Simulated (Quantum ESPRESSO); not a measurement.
```yaml
crystal:
  lattice:
    - [5.77500, 0.00000, 0.00000]
    - [-2.88750, 5.00130, 0.00000]
    - [0.00000, 0.00000, 4.44754]
  atoms:
    - { symbol: Ba, position: [0.66667, 0.33333, 0.26495] }
    - { symbol: Ba, position: [0.33333, 0.66667, 0.73505] }
    - { symbol: Mg, position: [0.00000, 0.00000, 0.00000] }
    - { symbol: H, position: [0.82855, 0.65710, 0.77280] }
    - { symbol: H, position: [0.17145, 0.34290, 0.22720] }
    - { symbol: H, position: [0.34290, 0.17145, 0.77280] }
    - { symbol: H, position: [0.65710, 0.82855, 0.22720] }
    - { symbol: H, position: [0.82855, 0.17145, 0.77280] }
    - { symbol: H, position: [0.17145, 0.82855, 0.22720] }
```
The cell was made here from a computed Materials Project entry: strained by -2 % along the unique axis and by +1 % across it, atoms relaxed (PBE without dispersion, pw.x of a modified build of Quantum ESPRESSO, symmetry kept). The parent is Ba2MgH6 in P-3m1; whether this form has been observed was not checked. Stability against distortions was not tested.

A lattice sum over point charges, one formal value an element (Ba +2, Mg +2, H -1), with no Sternheimer factor, costs far less than a self-consistent run. Taken along the main axis of each site's self-consistent tensor, it gives:

```csv
site,"V along that axis, point charges (a.u.)"
"Ba (atoms 1, 2)",-0.008
Mg (atom 3),0.006
"H (atoms 4, 5, 6, 7, 8, 9)",0.047
```

**Question.** How do the values of a PBE PAW density (pw.x of Quantum ESPRESSO, JTH datasets) with the all-electron reconstruction of Petrilli and co-workers compare?

**Answer.** 
```json
[
 {"site": "Ba", "Vzz, PAW (a.u.)": "-0.611", "PAW over point charges": "75"},
 {"site": "Mg", "Vzz, PAW (a.u.)": "0.102", "PAW over point charges": "18"},
 {"site": "H", "Vzz, PAW (a.u.)": "0.026", "PAW over point charges": "0.6"}
]
```
  Cores are frozen. Against all-electron runs on small test molecules, this scheme's |Vzz| missed by −3 to +1 % on H. Ba, Mg had no test against all-electron runs. Spin–orbit coupling is left out, a limit on Ba.
